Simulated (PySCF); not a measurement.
Gas-phase reaction: B2O + O2 ⇌ B2O3

Computed with PySCF and rigid-rotor harmonic-oscillator thermochemistry at 1 bar. 'Table' is the NASA 1993 thermochemical table (part measured, part estimated). After a fit of one offset per element over all species, the range-separated, M06-2X, PBE0/def2-QZVP and CCSD(T)/def2-TZVPP enthalpies, where run, lie to one side of the table for B2O (+77 kJ/mol): a fault of the table's entry, another state or a shared error of the levels is possible; this was not checked at source. † marks an energy on the PBE0/def2-TZVP geometry and frequencies; other levels use their own. MP2 freezes the core. 6-31G* has spherical d functions here. Open shells (unrestricted): O2 (multiplicity 3); the rest are closed-shell singlets. For this reaction the table lies outside the span of B3LYP, CCSD(T), M06-2X, MP2, PBE0, r2SCAN, ωB97M-V, ωB97X-V in their largest bases here; which side is off was not settled. MP2 isn't extrapolated to the basis-set limit. Strong static correlation: B2O. The table's entry may be an old estimate for B2O, B2O3 (not checked at source).

```csv
level,"ΔH°(298 K), kJ"
table,-932.2
BLYP/def2-TZVP†,-990.2
HF/6-31G*,-903.9
HF/def2-TZVP†,…
M06-2X/def2-TZVP†,-1014.0
MP2/def2-SVP†,…
PBE/def2-TZVP†,-1001.4
r2SCAN/def2-TZVP†,…
ωB97X-V/def2-TZVP†,…
```

Q: Complete the blanks.

A: 
- HF/def2-TZVP†, ΔH°(298 K), kJ: -880.3
- MP2/def2-SVP†, ΔH°(298 K), kJ: -1081.8
- r2SCAN/def2-TZVP†, ΔH°(298 K), kJ: -1008.2
- ωB97X-V/def2-TZVP†, ΔH°(298 K), kJ: -974.7
